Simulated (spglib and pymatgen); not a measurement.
Simulated powder pattern, Co Kα, λ = 1.79026 Å (kinematic, ideal powder, no thermal factors, no anomalous dispersion; the 14 strongest lines at most, above 1 %, up to 2θ = 90°):

```
2θ (°)  I/Imax (%)
------  ----------
27.47           24
28.06           81
32.59          100
33.08           72
33.12           98
33.26           26
34.13           24
34.81           51
48.93           18
52.24           20
52.86           21
58.01           53
58.50           17
68.88           20
```

### Question
To which candidate does the pattern belong?
A. Nb2Te4Cl10O, P-1 (No. 2), a = 6.8636 Å, b = 8.7168 Å, c = 9.2361 Å, α = 80.80°, β = 88.93°, γ = 74.76°
B. NbTlTeO6, Ima2 (No. 46), a = 7.3275 Å, b = 10.3769 Å, c = 7.5404 Å, α = β = γ = 90.00°
C. TiNb6Tl2O18, C2 (No. 5), a = 13.3264 Å, b = 7.6861 Å, c = 8.3004 Å, α = γ = 90.00°, β = 90.16°
D. RbNbTeO6, Imma (No. 74), a = 7.3159 Å, b = 7.4415 Å, c = 10.4525 Å, α = β = γ = 90.00°

### Answer
B, NbTlTeO6, Ima2 (No. 46), a = 7.3275 Å, b = 10.3769 Å, c = 7.5404 Å, α = β = γ = 90.00°

Other candidates: TiNb6Tl2O18, DFT-relaxed, Materials Project mp-1216944; RbNbTeO6, DFT-relaxed, Materials Project mp-1219576; Nb2Te4Cl10O, DFT-relaxed, Materials Project mp-555641.

The structure is the DFT-relaxed one (GGA, GGA+U or r2SCAN) of Materials Project entry mp-1220473. By spglib and pymatgen, symprec 0.01 Å.
